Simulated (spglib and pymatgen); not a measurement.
Space group Pnma (No. 62); a = 9.279 Å, b = 3.009 Å, c = 4.764 Å, α = 90.00°, β = 90.00°, γ = 90.00°

```csv
atom,site,symmetry,x,y,z
Cr,4c,.m.,0.3603,0.2500,0.4771
O,4c,.m.,0.2156,0.2500,0.7587
O,4c,.m.,0.0474,0.2500,0.1804
```

Q: Decompose the zone-centre vibrations into irreducible representations and say which are IR or Raman active.

A: Point group mmm, 12 atoms in the primitive cell, 36 modes. Γ = 6Ag + 3B1g + 6B2g + 3B3g + 3Au + 6B1u + 3B2u + 6B3u. Acoustic: B1u + B2u + B3u. IR active: 5B1u + 2B2u + 5B3u. Raman active: 6Ag + 3B1g + 6B2g + 3B3g. Silent: 3Au. (Labels as in phonopy's character tables, standard setting.)

The structure is the DFT-relaxed one (GGA, GGA+U or r2SCAN) of Materials Project entry mp-1181747. (spglib and pymatgen; tolerance 0.01 Å.)
